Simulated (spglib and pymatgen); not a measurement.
Total pair distribution g(r) of the ideal crystal, all pairs weighted alike, broadened by a Gaussian of σ = 0.08 Å:

```
r (Å) | g(r)
      2.2 |  0.00
      2.3 |  0.01
      2.4 | ## 0.28
      2.5 | ######## 1.26
      2.6 | ######## 1.21
      2.7 | ## 0.34
      2.8 | ####### 1.06
      2.9 | ############## 2.34
      3.0 | ########## 1.58
      3.1 | ##################### 3.40
      3.2 | ############################## 4.84
      3.3 | ############## 2.20
      3.4 | #### 0.60
      3.5 |  0.07
      3.6 |  0.01
      3.7 | # 0.18
      3.8 | ###### 0.99
      3.9 | ####### 1.16
      4.0 | ## 0.28
      4.1 |  0.02
      4.2 | # 0.16
      4.3 | ####### 1.10
      4.4 | ############ 1.91
      4.5 | ###### 1.04
      4.6 | ### 0.55
      4.7 | # 0.22
      4.8 | ## 0.28
      4.9 | ########### 1.77
      5.0 | ################### 3.06
      5.1 | ########### 1.84
      5.2 | ### 0.48
      5.3 | ## 0.38
      5.4 | ####### 1.16
      5.5 | ######## 1.27
      5.6 | ### 0.45
      5.7 | # 0.16
      5.8 | ##### 0.79
      5.9 | ####### 1.05
      6.0 | ## 0.33
```

Task: To which candidate does the pair distribution belong?
A) K4(NiO2)3, C2/m (No. 12), a = 8.9172 Å, b = 6.0655 Å, c = 7.8126 Å, α = γ = 90.00°, β = 91.09°
B) Er2InNi2, Cmmm (No. 65), a = 3.8102 Å, b = 14.0610 Å, c = 3.6506 Å, α = β = γ = 90.00°
C) KIn9Ni2, P6/mmm (No. 191), a = b = 8.8417 Å, c = 4.3653 Å, α = β = 90.00°, γ = 120.00°
D) K3NiO2, P4₂/mnm (No. 136), a = b = 6.1135 Å, c = 7.0411 Å, α = β = γ = 90.00°

Result: C, KIn9Ni2, P6/mmm (No. 191), a = b = 8.8417 Å, c = 4.3653 Å, α = β = 90.00°, γ = 120.00°

Other candidates: Er2InNi2, DFT-relaxed, Materials Project mp-1067986; K4(NiO2)3, DFT-relaxed, Materials Project mp-1104174; K3NiO2, DFT-relaxed, Materials Project mp-1102898.

Structure: Materials Project mp-569886, relaxed with DFT. Worked out with spglib and pymatgen to 0.01 Å.
